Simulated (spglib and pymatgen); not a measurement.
## Er6Ni20As13: one structure

An unreduced description of a crystal follows.

```yaml
crystal:
  lattice:
    - [-5.61655, 10.63945, -6.39449]
    - [9.47234, -6.19997, -7.58076]
    - [-11.29829, 4.77981, 4.51493]
  atoms:
    - { symbol: As, position: [0.00176, 0.87108, 0.28214] }
    - { symbol: As, position: [0.18126, 0.69158, 0.58584] }
    - { symbol: As, position: [0.23116, 0.14168, 0.27084] }
    - { symbol: As, position: [0.66446, 0.20838, 0.43994] }
    - { symbol: As, position: [0.42516, 0.44768, 0.01144] }
    - { symbol: As, position: [0.71696, 0.65588, 0.11684] }
    - { symbol: As, position: [0.56166, 0.81118, 0.85204] }
    - { symbol: As, position: [0.89936, 0.47348, 0.42024] }
    - { symbol: As, position: [0.94916, 0.92368, 0.10264] }
    - { symbol: As, position: [0.81106, 0.56178, 0.26634] }
    - { symbol: As, position: [0.47476, 0.89808, 0.68954] }
    - { symbol: As, position: [0.08836, 0.78448, 0.43944] }
    - { symbol: As, position: [0.33396, 0.53888, 0.85704] }
    - { symbol: Er, position: [0.42116, 0.45168, 0.43954] }
    - { symbol: Er, position: [0.75806, 0.11478, 0.01284] }
    - { symbol: Er, position: [0.13906, 0.23378, 0.69424] }
    - { symbol: Er, position: [0.47776, 0.89508, 0.26394] }
    - { symbol: Er, position: [0.23066, 0.14218, 0.84974] }
    - { symbol: Er, position: [0.66826, 0.20458, 0.85554] }
    - { symbol: Ni, position: [0.85676, 0.01608, 0.08834] }
    - { symbol: Ni, position: [0.02296, 0.34988, 0.61334] }
    - { symbol: Ni, position: [0.14826, 0.72458, 0.81114] }
    - { symbol: Ni, position: [0.92976, 0.94308, 0.55914] }
    - { symbol: Ni, position: [0.96926, 0.40358, 0.14764] }
    - { symbol: Ni, position: [0.36396, 0.00888, 0.20794] }
    - { symbol: Ni, position: [0.51426, 0.85858, 0.45234] }
    - { symbol: Ni, position: [0.61583, 0.75701, 0.60264] }
    - { symbol: Ni, position: [0.69986, 0.67298, 0.78264] }
    - { symbol: Ni, position: [0.03366, 0.33918, 0.35984] }
    - { symbol: Ni, position: [0.28250, 0.59035, 0.10264] }
    - { symbol: Ni, position: [0.02486, 0.84798, 0.70634] }
    - { symbol: Ni, position: [0.19406, 0.67878, 0.93344] }
    - { symbol: Ni, position: [0.53146, 0.34138, 0.50094] }
    - { symbol: Ni, position: [0.26776, 0.10508, 0.03474] }
    - { symbol: Ni, position: [0.79086, 0.58198, 0.83474] }
    - { symbol: Ni, position: [0.38626, 0.48658, 0.24784] }
    - { symbol: Ni, position: [0.84246, 0.03038, 0.40844] }
    - { symbol: Ni, position: [0.62856, 0.24428, 0.66814] }
    - { symbol: Ni, position: [0.87986, 0.49298, 0.99054] }
```

What is the symmetry of this crystal? Give space group, standard cell and sites.

Hexagonal, point group -6, Pearson symbol hP39; the primitive cell holds 39 atoms. Sites, in one of the equivalent choices of origin:

Space group P-6 (No. 174); a = 13.072 Å, b = 13.072 Å, c = 3.841 Å, α = 90.00°, β = 90.00°, γ = 120.00°

| atom | site | symmetry | x | y | z |
|---|---|---|---|---|---|
| Er | 3j | m.. | 0.2809 | 0.4720 | 0.0000 |
| Er | 3k | m.. | 0.4714 | 0.1899 | 0.5000 |
| Ni | 3j | m.. | 0.1067 | 0.1991 | 0.0000 |
| Ni | 1d | -6.. | 0.3333 | 0.6667 | 0.5000 |
| Ni | 3k | m.. | 0.1583 | 0.0738 | 0.5000 |
| Ni | 1e | -6.. | 0.6667 | 0.3333 | 0.0000 |
| Ni | 3j | m.. | 0.0194 | 0.4371 | 0.0000 |
| Ni | 3k | m.. | 0.0693 | 0.3186 | 0.5000 |
| Ni | 3k | m.. | 0.5852 | 0.0201 | 0.5000 |
| Ni | 3j | m.. | 0.3206 | 0.2449 | 0.0000 |
| As | 3k | m.. | 0.1381 | 0.5256 | 0.5000 |
| As | 3k | m.. | 0.2322 | 0.2820 | 0.5000 |
| As | 3j | m.. | 0.6152 | 0.1392 | 0.0000 |
| As | 3j | m.. | 0.2847 | 0.0526 | 0.0000 |
| As | 1a | -6.. | 0.0000 | 0.0000 | 0.0000 |

Coordinates from mp-1213480 of the Materials Project (computed, not measured). (spglib and pymatgen; tolerance 0.01 Å.)
